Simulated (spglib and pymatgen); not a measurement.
Simulated powder pattern, Fe Kα, λ = 1.93735 Å (kinematic, ideal powder, no thermal factors, no anomalous dispersion; the 14 strongest lines at most, above 1 %, up to 2θ = 90°):

```
2θ (°)  I/Imax (%)
------  ----------
20.46          7.3
27.55          100
34.56          6.4
36.46           85
39.35           28
54.72           62
56.87           15
63.64          3.6
64.33           16
69.46           17
70.69           14
77.45           14
82.87           19
84.66          4.4
```

Question: To which candidate does the pattern belong?
A. WO2F, C2/c (No. 15), a = 9.9580 Å, b = 5.5048 Å, c = 5.5067 Å, α = γ = 90.00°, β = 123.44°
B. Na(WO3)2, Imm2 (No. 44), a = 5.5291 Å, b = 7.8186 Å, c = 5.5282 Å, α = β = γ = 90.00°
C. BaWO4, I4₁/amd, origin choice 1 (No. 141), a = b = 8.1376 Å, c = 7.3486 Å, α = β = γ = 90.00°
D. BaWO4, I4₁ (No. 80), a = b = 5.7367 Å, c = 12.9210 Å, α = β = γ = 90.00°

Answer: C, BaWO4, I4₁/amd, origin choice 1 (No. 141), a = b = 8.1376 Å, c = 7.3486 Å, α = β = γ = 90.00°

Other candidates: BaWO4, DFT-relaxed, Materials Project mp-1300570; Na(WO3)2, DFT-relaxed, Materials Project mp-690535; WO2F, DFT-relaxed, Materials Project mp-765195.

Structure: Materials Project mp-1095315, relaxed with DFT. (spglib and pymatgen; tolerance 0.01 Å.)
